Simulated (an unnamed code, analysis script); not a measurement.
## Linear Co chain, spacing 2.438 Å: anisotropy, cost against accuracy: cost of one run

unnamed code; unnamed-code DFT on spinors with self-consistent spin-orbit coupling, moments typed along an axis; LDA, PAW set soft_1; PAW set soft_1. The cell holds 1 atom.

Input file input.yaml:

```yaml
crystal:
  lattice:
    - [12.0, 0.0, 0.0]
    - [0.0, 12.0, 0.0]
    - [0.0, 0.0, 2.438]
  atoms:
    - { symbol: Co, position: [0.5, 0.5, 0.0], spin: 2.16, spin_axis: [0.0, 0.0, 1.0] }
kpoints:
  mp_grid: { grid: [1, 1, 76] }
hamiltonian:
  xc: lda
  pseudopotentials: { kind: paw_fr, paw: { folder: soft_1 }, xc_functional: pbe }
scf:
  occupations: { method: fermi_dirac, width: 0.05 }
  max_iter: 120
  convergence: { dr2_threshold: 1.0e-08 }
  lower_state_search: "off"
basis:
  ecutwfc: 420.0
magnetization:
  noncollinear: true
  spin_orbit: true
output:
  hubbard: { sites: [{ species: Co, l: d }] }
```

The run is started by

```
dft run input.yaml --threads 2 --pin off --max-ram 4096MiB --backend cpu --events-out ev --progress --plain --runs-dir out
```

For reference, a run of the same kind (1 atom, 15 k-points, 26 bands, 6,841 plane waves and two-component spinors; 20 SCF cycles) took 46 s and 0.87 GiB on the same hardware.

Q: Estimate wall time and peak memory on 2 threads of Arm Neoverse V1, shared host.

A cutoff of 420 eV is a sphere of radius 10.5 Å⁻¹, so a cell of 351 Å³ holds about V·G³/6π² = 6,861 plane waves. Symmetry cuts the 1×1×76 mesh from 76 to 39 points. The run has 39 k-points, 26 bands, 6,841 plane waves and two-component spinors. Taking the work of a cycle as k-points × spins × bands × plane waves, that is 2.6 times the reference, or 2 min at the reference's 20 cycles. The run needed 21 SCF cycles, which makes it about 2.1 min. One copy of the wavefunctions takes 0.21 GiB at 16 bytes a coefficient, against 0.08 GiB in the reference; grids, projectors and work arrays come on top. Measured: about 2 min, with a peak of 1.2 GiB. The estimate holds within 25 %.

[Logs and program files are shortened in this print: banners, set-up blocks, solver, clock and traceback lines can be left out without a mark of their own.]

[Logs are printed without paths, hosts, clocks, repeated set-up lines and the standing remarks that a program may print on its own settings, such as how far it seeks lower states.]

[Hosts, paths, dates, database ids (printed as entryN), source tags and the programs' standing remarks are cut or masked in the printed files.]
